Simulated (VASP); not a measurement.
# Sn2TeS: structure and properties in VASP, part 2 of 6

What structure does Sn2TeS take at this level, and what are its properties? The cell is invented: it takes the structure of COD entry 1537798, SnS (space group 225 there), with some of its atoms replaced by other elements, volume scaled by an estimate. It may not be a known or stable phase. The atoms of the start are displaced at random from the sites of a P4/mmm cell.

VASP 6.6.1; rev-vdW-DF2; plane waves and PAW (Te, Sn_d, S); invented cell.

So far: Starting point; Rough relaxation of the start cell.

## (3) Full relaxation (rev-vdW-DF2)

Properties are meant for the cell that this level of theory prefers, so cell and atoms are relaxed first (ISIF = 3) until forces and stress are small; EDIFFG sets the threshold.

INCAR

```
SYSTEM = Sn2TeS
PREC = Accurate
ENCUT = 400
EDIFF = 1E-06
NELM = 100
ISMEAR = -1
SIGMA = 0.05
LREAL = .FALSE.
ALGO = Normal
GGA = MK
AGGAC = 0
LUSE_VDW = .TRUE.
PARAM1 = 0.1234
PARAM2 = 0.711357
ZAB_VDW = -1.8867
LASPH = .TRUE.
NBANDS = 26
LORBIT = 11
LWAVE = .FALSE.
LCHARG = .FALSE.
KPAR = 2
IBRION = 2
NSW = 60
ISIF = 3
EDIFFG = -0.01
```

POSCAR

```
Sn2TeS
1.0
    4.3324891821      0.0010968981      0.0274747413
    0.0017810410      4.3566288217     -0.0592504420
    0.0390657770     -0.0852039332      6.2149220006
Te Sn S
1 2 1
Direct
    0.5031933974      0.5021928774      0.4860519482
    0.5032670881      0.4748133036      0.9906657920
    0.0074332160      0.0003773056      0.5475676030
    0.9907142986      0.0222045134      0.9723286568
```

KPOINTS

```
Automatic mesh
0
Gamma
5 5 3
0 0 0
```

PAW data sets: Te, Sn_d and S (PBE family, release 64).

Run with:

```bash
> mpirun -np 2 vasp_std
```

What it wrote:

```text
[banner, memory and clock lines left out]
running    2 mpi-ranks, on    1 nodes
 distrk:  each k-point on    1 cores,    2 groups
 distr:  one band on    1 cores,    1 groups

 POSCAR found type information on POSCAR TeSnS
 POSCAR found :  3 types and       4 ions
 [... a notice as in an earlier step ...]

 [... a notice as in an earlier step ...]

 LDA part: xc-table for (Slater+PW92), standard interpolation
 POSCAR, INCAR and KPOINTS ok, starting setup
 FFT: planning ... GRIDC
 FFT: planning ... GRID_SOFT
 FFT: planning ... GRID
 WAVECAR not read
 entering main loop
       N       E                     dE             d eps       ncg     rms          rms(c)
DAV:   1     0.313868587499E+03    0.31387E+03   -0.16739E+04  1986   0.159E+03
DAV:   2     0.317226224437E+02   -0.28215E+03   -0.27721E+03  2000   0.400E+02
DAV:   3    -0.637226537344E+01   -0.38095E+02   -0.37440E+02  2492   0.144E+02
DAV:   4    -0.802988433580E+01   -0.16576E+01   -0.16467E+01  2274   0.312E+01
DAV:   5    -0.808376715812E+01   -0.53883E-01   -0.53846E-01  2814   0.588E+00    0.766E+00
DAV:   6    -0.762710910383E+01    0.45666E+00   -0.13211E+00  2570   0.609E+00    0.484E+00
DAV:   7    -0.764117464317E+01   -0.14066E-01   -0.28509E-01  2376   0.237E+00    0.237E+00
DAV:   8    -0.764256936613E+01   -0.13947E-02   -0.34094E-02  2354   0.116E+00    0.227E-01
DAV:   9    -0.764182800520E+01    0.74136E-03   -0.74610E-03  2386   0.448E-01    0.145E-01
DAV:  10    -0.764201937169E+01   -0.19137E-03   -0.11390E-03  2156   0.160E-01    0.691E-02
DAV:  11    -0.764206265680E+01   -0.43285E-04   -0.85069E-05  2554   0.541E-02    0.455E-02
DAV:  12    -0.764206900328E+01   -0.63465E-05   -0.36214E-05  2388   0.310E-02    0.181E-02
DAV:  13    -0.764207129588E+01   -0.22926E-05   -0.13347E-05  1806   0.235E-02    0.238E-03
DAV:  14    -0.764207147713E+01   -0.18125E-06   -0.20274E-06  1552   0.821E-03
   1 F= -.76420715E+01 E0= -.76415038E+01  d E =-.764207E+01
 curvature:   0.00 expect dE= 0.000E+00 dE for cont linesearch  0.000E+00
 trial: gam= 0.00000 g(F)=  0.362E-02 g(S)=  0.438E-02 ort = 0.000E+00 (trialstep = 0.100E+01)
 search vector abs. value=  0.800E-02
 bond charge predicted
       N       E                     dE             d eps       ncg     rms          rms(c)
DAV:   1    -0.769265604193E+01   -0.50585E-01   -0.17249E+00  2416   0.144E+01    0.134E+00
DAV:   2    -0.765654754335E+01    0.36108E-01   -0.12931E-01  2390   0.400E+00    0.558E-01
DAV:   3    -0.764768436038E+01    0.88632E-02   -0.33541E-02  2384   0.197E+00    0.152E-01
DAV:   4    -0.764723598876E+01    0.44837E-03   -0.18298E-03  2856   0.303E-01    0.116E-01
DAV:   5    -0.764711097166E+01    0.12502E-03   -0.12749E-04  2322   0.880E-02    0.673E-02
DAV:   6    -0.764707164880E+01    0.39323E-04   -0.47238E-05  2118   0.644E-02    0.135E-02
DAV:   7    -0.764706911419E+01    0.25346E-05   -0.70880E-06  2166   0.174E-02    0.566E-03
DAV:   8    -0.764706967138E+01   -0.55719E-06   -0.13111E-06  1080   0.102E-02
   2 F= -.76470697E+01 E0= -.76466315E+01  d E =-.499819E-02
[... from here on, the cycles between the ionic steps are left out ...]
   3 F= -.76474510E+01 E0= -.76470531E+01  d E =-.537949E-02
   4 F= -.76522277E+01 E0= -.76518692E+01  d E =-.477671E-02
   5 F= -.76622006E+01 E0= -.76619235E+01  d E =-.147496E-01
   6 F= -.76499480E+01 E0= -.76497538E+01  d E =-.249705E-02
   7 F= -.76639921E+01 E0= -.76637367E+01  d E =-.165411E-01
   8 F= -.76688888E+01 E0= -.76686257E+01  d E =-.489679E-02
   9 F= -.76693850E+01 E0= -.76691179E+01  d E =-.539290E-02
  10 F= -.76738893E+01 E0= -.76735727E+01  d E =-.450433E-02
  11 F= -.76754981E+01 E0= -.76751352E+01  d E =-.611314E-02
  12 F= -.76771814E+01 E0= -.76767669E+01  d E =-.168327E-02
  13 F= -.76774791E+01 E0= -.76770350E+01  d E =-.198104E-02
  14 F= -.76785062E+01 E0= -.76780589E+01  d E =-.102708E-02
  15 F= -.76794538E+01 E0= -.76790048E+01  d E =-.197466E-02
  16 F= -.76789652E+01 E0= -.76785249E+01  d E =-.148606E-02
  17 F= -.76796344E+01 E0= -.76791865E+01  d E =-.215523E-02
  18 F= -.76802131E+01 E0= -.76797511E+01  d E =-.578762E-03
  19 F= -.76803804E+01 E0= -.76799105E+01  d E =-.746083E-03
  20 F= -.76803970E+01 E0= -.76799245E+01  d E =-.762611E-03
  21 F= -.76809408E+01 E0= -.76804844E+01  d E =-.543849E-03
  22 F= -.76817309E+01 E0= -.76813304E+01  d E =-.133389E-02
  23 F= -.76817485E+01 E0= -.76813577E+01  d E =-.135149E-02
  24 F= -.76819455E+01 E0= -.76815625E+01  d E =-.196994E-03
  25 F= -.76820257E+01 E0= -.76816513E+01  d E =-.277245E-03
 curvature:  -1.95 expect dE=-0.315E-03 dE for cont linesearch -0.347E-08
 trial: gam= 0.93451 g(F)=  0.249E-04 g(S)=  0.137E-03 ort = 0.613E-06 (trialstep = 0.110E+01)
 search vector abs. value=  0.347E-03
 bond charge predicted
       N       E                     dE             d eps       ncg     rms          rms(c)
DAV:   1    -0.768247770584E+01   -0.45196E-03   -0.45176E-02  2032   0.132E+00    0.133E-01
DAV:   2    -0.768233973880E+01    0.13797E-03   -0.25750E-03  2720   0.515E-01    0.719E-02
DAV:   3    -0.768217755519E+01    0.16218E-03   -0.23112E-04  2764   0.177E-01    0.304E-02
DAV:   4    -0.768215878653E+01    0.18769E-04   -0.10234E-04  2568   0.909E-02    0.853E-03
DAV:   5    -0.768215906304E+01   -0.27651E-06   -0.15794E-05  2152   0.379E-02    0.568E-03
DAV:   6    -0.768215892321E+01    0.13983E-06   -0.64853E-07  1038   0.759E-03
  26 F= -.76821589E+01 E0= -.76817875E+01  d E =-.133213E-03
 trial-energy change:   -0.000133  1 .order   -0.000131   -0.000179   -0.000083
 step:   2.0511(harm=  2.0511)  dis= 0.00445  next Energy=    -7.682192 (dE=-0.166E-03)
 reached required accuracy - stopping structural energy minimisation
```

Elapsed: 13 min, on 2 MPI ranks of Intel Xeon 6975P-C (Granite Rapids), shared host; peak memory 0.87 GiB.

Parts of OUTCAR (step 3):

```text
  LATTYP: Found a triclinic cell.
 ALAT       =     7.4925984397
 B/A-ratio  =     0.5815114886
 C/A-ratio  =     0.5782475160
 COS(alpha) =     0.0005756809
 COS(beta)  =     0.0108057556
 COS(gamma) =     0.5588630563

The static configuration has the point symmetry C_1 .

 Found     38 irreducible k-points:

   k-points           NKPTS =     38   k-points in BZ     NKDIM =     38   number of bands    NBANDS=     26

   dimension x,y,z NGX =    28 NGY =   28 NGZ =   42
   dimension x,y,z NGXF=    56 NGYF=   56 NGZF=   84

   ENCUT  =  400.0 eV  29.40 Ry    5.42 a.u.   7.07  7.11 10.14*2*pi/ulx,y,z

   NELECT =      40.0000    total number of electrons

 E-fermi :   5.9235

 k-point     1 :       0.0000    0.0000    0.0000
  band No.  band energies     occupation
    ...
     16       2.1803      2.00000
     17       2.2864      2.00000
     18       3.4877      2.00000
     19       3.6554      2.00000
     20       3.7203      2.00000
     21       7.7365      0.00000
     22       8.9574      0.00000
     23       9.1950      0.00000
     24       9.4555      0.00000
     25      10.5084      0.00000
    ...

 k-point     2 :       0.2000    0.0000    0.0000
  band No.  band energies     occupation
    ...
     16       2.3593      2.00000
     17       2.8463      2.00000
     18       3.2169      2.00000
     19       3.7601      2.00000
     20       4.4160      2.00000
     21       7.8429      0.00000
     22       8.1296      0.00000
     23       8.7974      0.00000
     24       9.0975      0.00000
     25       9.5518      0.00000
    ...

Total vdW correction in eV:      6.7241849

  Total        0.0061284      0.0268563     -0.0151225     -0.0210280     -0.0091733      0.0028847
  in kB        0.0814753      0.3570474     -0.2010498     -0.2795618     -0.1219572      0.0383514
  external PRESSURE =       0.0791577 kB  Pullay stress =       0.0000000 kB

  energy-cutoff  :      400.00
  volume of cell :      120.51
      direct lattice vectors                 reciprocal lattice vectors
     4.307057440  0.001130948 -0.001066507     0.232177145 -0.000174357  0.000095498
     0.003436286  4.509404906 -0.121250380    -0.000056727  0.221926781  0.006247585
    -0.002685343 -0.174809093  6.209545911     0.000038769  0.004333412  0.161164381

 POSITION                                       TOTAL-FORCE (eV/Angst)
 -----------------------------------------------------------------------------------
      2.15829      2.20822      3.00781         0.004206     -0.008922     -0.000349
      2.15324      1.81848      6.12794         0.003828      0.002714     -0.001325
      0.00787      4.40442      3.21361        -0.003808     -0.001073      0.005295
      0.00632      0.06313      6.01472        -0.004226      0.007281     -0.003621
 -----------------------------------------------------------------------------------
    total drift:                               -0.000466     -0.000381      0.000163

  FREE ENERGIE OF THE ION-ELECTRON SYSTEM (eV)
  ---------------------------------------------------
  free  energy   TOTEN  =        -7.6821589232 eV

  energy  without entropy=       -7.6814160133  energy(sigma->0) =       -7.68178747

Total vdW correction in eV:      6.7241835

 reached required accuracy - stopping structural energy minimisation

 total charge
# of ion       s       p       d       tot
------------------------------------------
    1        1.396   1.973   0.032   3.401
    2        1.372   0.694   9.980  12.046
    3        1.365   0.750   9.989  12.103
    4        1.360   2.289   0.000   3.648
--------------------------------------------------
tot          5.492   5.706  20.001  31.199

[... 1 part as in an earlier step ...]

[... 7 further parts left out ...]
```

CONTCAR:

```
Sn2TeS
   1.00000000000000
     4.3070574401166146    0.0011309480859196   -0.0010665068881034
     0.0034362860323991    4.5094049058076147   -0.1212503796729277
    -0.0026853434554733   -0.1748090927721998    6.2095459105766615
  Te              Sn              S
     1     2     1
Direct
     0.5010078982539922    0.5087331054519922    0.4944052085257259
     0.5002014354040798    0.4417327144488181    0.9955694416074515
     0.0013668203035650    0.9975348479632746    0.5370061374492761
     0.0020318461383622    0.0515873321359105    0.9696332124175475
```

The gap is read on the k-mesh alone, so it is an upper bound where the band edges lie off the mesh. The PAW data sets were made with PBE, which is usual practice but a small mismatch for other functionals.

Step by step (22 of 26):

```
step  energy less that of the first step (eV)  largest force (eV/Å)  pressure (GPa)  volume (Å³)
   1                                   0.0000                0.1776            0.46       117.28
   2                                  -0.0050                0.1824           -0.13       118.71
   3                                  -0.0054                0.1869           -0.34       119.25
   5                                  -0.0201                0.1588           -0.07       119.03
   6                                  -0.0079                0.3542            0.59       118.68
   7                                  -0.0219                0.1665            0.06       118.95
   8                                  -0.0268                0.1245            0.10       119.16
   9                                  -0.0273                0.1114            0.11       119.24
  11                                  -0.0334                0.0892           -0.05       120.63
  12                                  -0.0351                0.0710            0.06       120.30
  13                                  -0.0354                0.0687            0.12       120.11
  14                                  -0.0364                0.0564            0.05       120.24
  15                                  -0.0374                0.0467           -0.06       120.43
  16                                  -0.0369                0.0922           -0.24       120.82
  18                                  -0.0381                0.0540            0.00       120.25
  19                                  -0.0383                0.0502            0.08       120.04
  20                                  -0.0383                0.0488            0.13       119.95
  21                                  -0.0389                0.0412            0.08       120.05
  22                                  -0.0397                0.0334            0.04       120.35
  24                                  -0.0399                0.0228            0.01       120.43
  25                                  -0.0400                0.0153            0.01       120.46
  26                                  -0.0401                0.0099            0.01       120.51
```

```
     cell as run  before  after  change
           a (Å)   4.333  4.307  -0.6 %
           b (Å)   4.357  4.511  +3.5 %
           c (Å)   6.216  6.212  -0.1 %
           α (°)   91.56  93.15  +1.7 %
           β (°)   89.28  90.04  +0.9 %
           γ (°)   89.97  89.94  -0.0 %
volume (Å³/atom)   29.32  30.13  +2.8 %
```

The atoms that moved most (Å, as changes of fractional coordinates times the final cell):

```
atom      dx      dy      dz  length
 Sn2  -0.013  -0.150   0.034   0.155
  S4   0.049   0.133  -0.020   0.143
 Sn3  -0.026  -0.011  -0.065   0.071
 Te1  -0.009   0.028   0.051   0.059
```

The relaxed structure:

```xyz
4
Lattice="4.3071 0.0011 -0.0011 0.0034 4.5094 -0.1213 -0.0027 -0.1748 6.2095" Properties=species:S:1:pos:R:3 pbc="T T T"
Te    2.1583    2.2082    3.0078
Sn    2.1532    1.8185    6.1279
Sn    0.0044   -0.1050    3.3349
S     4.3134    0.0643    6.0137
```

A gap read on the k-mesh alone can miss the band edges.

This step gave:

```
electrons                       : 40
bands                           : 26
irreducible k-points            : 38
symmetry operations             : 1
free energy (TOTEN)             : -7.682 eV
energy at zero smearing         : -7.682 eV
Fermi energy                    : 5.923 eV
pressure                        : 0.007916 GPa
metallic                        : no
valence top at k                : 0, 0.4, 0.3333
conduction bottom at k          : 0, 0.4, 0.3333
least direct gap at k           : 0, 0.4, 0.3333
SCF cycles over all ionic steps : 176
gap on the k-mesh               : 0.3722 eV
least direct gap on the k-mesh  : 0.3722 eV
```

It ends with a largest force of 0.010 eV/Å and a pressure of 0.01 GPa.

(Continued in part 3 of 6.)

[Lines on the potential files, build, host, timing and source positions are cut from VASP's logs without a mark.]

[Logs are printed without paths, hosts, clocks, repeated set-up lines and the standing remarks that a program may print on its own settings, such as how far it seeks lower states.]

[Hosts, paths, dates, database ids (printed as entryN), source tags and the programs' standing remarks are cut or masked in the printed files.]

[A measured line is paired with the nearest computed mode of its activity, which favours agreement.]

[In band tables of VASP the shares of atoms and orbitals are scaled to a sum of 1 inside the atoms' spheres.]
